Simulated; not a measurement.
Species: [Zn(F)(NH2)] (charge 0, multiplicity 1).

### Question
Give a relaxed geometry from r2SCAN-D4/def2-SVP.

### Answer
One answer among several that fit: the end point of this relaxation (other conformers can exist).
Cartesian coordinates (Å) in one orientation:
```xyz
5

Zn     0.003     0.058     0.068
F      1.564    -0.582     0.464
N     -1.613     0.624    -0.502
H     -1.684     1.631    -0.652
H     -2.393     0.370     0.106
```
